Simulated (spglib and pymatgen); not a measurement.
An unreduced description of a crystal follows.

```yaml
crystal:
  lattice:
    - [8.18014, -5.93445, -5.98386]
    - [-3.63633, 7.23393, -1.01733]
    - [-4.00728, 4.96734, 8.51257]
  atoms:
    - { symbol: Au, position: [0.76559, 0.38129, 0.02750] }
    - { symbol: Au, position: [0.19135, 0.30705, 0.02750] }
    - { symbol: Au, position: [0.46183, 0.57753, 0.79798] }
    - { symbol: Au, position: [0.03607, 0.65177, 0.79798] }
    - { symbol: Ba, position: [0.53954, 0.65524, 0.52285] }
    - { symbol: Ba, position: [0.81932, 0.93502, 0.30263] }
    - { symbol: Ba, position: [0.40810, 0.02380, 0.52285] }
    - { symbol: Ba, position: [0.68788, 0.30358, 0.30263] }
```

Problem. Find the space group, the conventional cell and the occupied Wyckoff positions.

Solution. Orthorhombic, point group mmm, Pearson symbol oP8; the primitive cell holds 8 atoms. Sites, in one of the equivalent choices of origin:

Space group Pnma (No. 62); a = 8.447 Å, b = 4.974 Å, c = 6.469 Å, α = β = γ = 90.00°

| atom | site | symmetry | x | y | z |
|---|---|---|---|---|---|
| Ba | 4c | .m. | 0.1843 | 0.2500 | 0.6399 |
| Au | 4c | .m. | 0.0371 | 0.2500 | 0.1352 |

The structure is the DFT-relaxed one (GGA, GGA+U or r2SCAN) of Materials Project entry mp-570775. Worked out with spglib and pymatgen to 0.01 Å.
